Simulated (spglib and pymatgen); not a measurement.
## La4S3NCl3: one structure

```cif
data_Cl6La8N2S6
_chemical_formula_sum 'La8 S6 N2 Cl6'
_space_group_name_H-M_alt 'P63mc'
_space_group_IT_number 186
_space_group_name_Hall 'P 6c -2c'
_cell_length_a 9.45659
_cell_length_b 9.45659
_cell_length_c 7.02068
_cell_angle_alpha 90.000
_cell_angle_beta 90.000
_cell_angle_gamma 120.000
loop_
_atom_site_label
_atom_site_type_symbol
_atom_site_symmetry_multiplicity
_atom_site_Wyckoff_symbol
_atom_site_fract_x
_atom_site_fract_y
_atom_site_fract_z
_atom_site_occupancy
La1 La 6 c 0.20116 0.40231 0.25130 1
La2 La 2 b 0.66667 0.33333 0.20961 1
S1 S 6 c 0.53132 0.06264 0.47067 1
N1 N 2 b 0.33333 0.66667 0.36524 1
Cl1 Cl 6 c 0.26315 0.13157 0.14298 1
```

Q: Compute the powder pattern for Ag Kα radiation (λ = 0.560885 Å).

A: Simulated powder pattern, Ag Kα, λ = 0.560885 Å (kinematic, ideal powder, no thermal factors, no anomalous dispersion; the 30 strongest lines at most, above 1 %, up to 2θ = 30°):

```
2θ (°)  d (Å)  I/Imax (%)                    hkl
------  -----  ----------  ---------------------
3.92    8.190          28             (1 0 -1 0)
6.03    5.330         9.5             (1 0 -1 1)
7.85    4.095          28             (2 0 -2 0)
9.09    3.537         100             (2 0 -2 1)
9.16    3.510          34                 (0002)
11.36   2.832          36             (2 1 -3 1)
12.08   2.665          54             (2 0 -2 2)
12.66   2.544          57             (3 0 -3 1)
13.63   2.364          38             (2 2 -4 0)
13.88   2.322          23             (2 1 -3 2)
15.87   2.032          38             (2 0 -2 3)
16.41   1.966          14             (4 0 -4 1)
16.44   1.961          18             (2 2 -4 2)
16.91   1.907         9.1             (3 1 -4 2)
17.78   1.815          10             (3 2 -5 1)
18.16   1.777          10             (3 0 -3 3)
18.64   1.732          14             (4 1 -5 1)
19.49   1.656        10.0             (3 2 -5 2)
20.50   1.576          13             (3 3 -6 0)
21.17   1.527         9.6             (2 1 -3 4)
21.78   1.484          14             (5 0 -5 2)
22.07   1.465          14             (3 2 -5 3)
22.47   1.440          12             (5 1 -6 1)
22.49   1.438         9.8             (3 3 -6 2)
24.38   1.328          11             (2 0 -2 5)
25.13   1.289          14             (5 2 -7 1)
25.26   1.283          11             (3 2 -5 4)
26.03   1.245         9.8             (5 1 -6 3)
28.13   1.154          12  (5 3 -8 1)+(7 0 -7 1)
29.27   1.110         9.5  (5 3 -8 2)+(7 0 -7 2)
```

The structure is the DFT-relaxed one (GGA, GGA+U or r2SCAN) of Materials Project entry mp-559256. Analysis: spglib and pymatgen, 0.01 Å.
